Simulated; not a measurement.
System: InSe (layers cut from the bulk crystal).

The cell holds 4 atoms: 2 Se and 2 In. Cell: a = 4.028 Å, b = 4.028 Å, c = 34.000 Å, α = 90.0°, β = 90.0°, γ = 120.0°. It derives from InSe. Vacuum lies along c.

```xyz
4
Lattice="4.0284 0.0000 0.0000 -2.0142 3.4887 0.0000 0.0000 0.0000 34.0000" Properties=species:S:1:pos:R:3
Se    0.0000    2.3258   14.3084
In    2.0142    1.1629   15.6028
In    2.0142    1.1629   18.3972
Se    0.0000    2.3258   19.6916
```

The structure was relaxed with PBE-D3(BJ). In the band run's own cell and settings the largest force is 0.07 eV/Å. The runs that relaxed it are not among those shown. PAW set soft_2, made with PBE.

Gaps computed with an electronic-structure code without a self-energy: PBE 1.62 eV and HSE06 2.40 eV.

Q: Estimate the G0W0@PBE gap with 6×6×1 mesh, 635 empty bands, screening to 70 eV, default PAW files.

About 2.82 eV: on its mesh the run moves the gap from 1.62 eV by +1.20 eV. Among the scalar-relativistic levels given, HSE06 is nearest (−0.42 eV). Bands and cutoff are finite, so the gap is not at the basis limit. The miss can reach some tenths of an eV and take either sign; the mesh is an error of its own. The mesh in the plane is coarse for a sheet; gap and any exciton binding can still move on denser ones. The many-body steps are scalar-relativistic: spin-orbit coupling is not in them.

Wall times in the study that this comes from, which may hold more runs than are used here (InSe, 4 atoms, k-mesh 6×6×1, cutoff 420 eV), all on 1 × NVIDIA H100 80GB HBM3 (shared by up to 6 runs) with 3 threads of AMD EPYC 7R13 (Zen 3), shared host:

| run | level | empty bands | screening cutoff | frequencies | wall time |
| --- | --- | --- | --- | --- | --- |
| SCF and bands | PBE | – | – | – | 11 s |
| G0W0 | PBE | 635 | 70 eV | contour deformation | 65 s |
| SCF and bands | HSE06 | – | – | – | 36 s |

[Paths, hosts, dates, memory and timing lines, banners, echoed tables and standing remarks are left out of the program output.]

[Logs are printed without paths, hosts, clocks, repeated set-up lines and the standing remarks that a program may print on its own settings, such as how far it seeks lower states.]

[Runs of the session that timed out or met a known fault of the program may be left out.]

[Cells called generated may have been cut or substituted from an entry of the Crystallography Open Database or the Materials Project.]

[Hosts, paths, dates, database ids (printed as entryN), source tags and the programs' standing remarks are cut or masked in the printed files.]
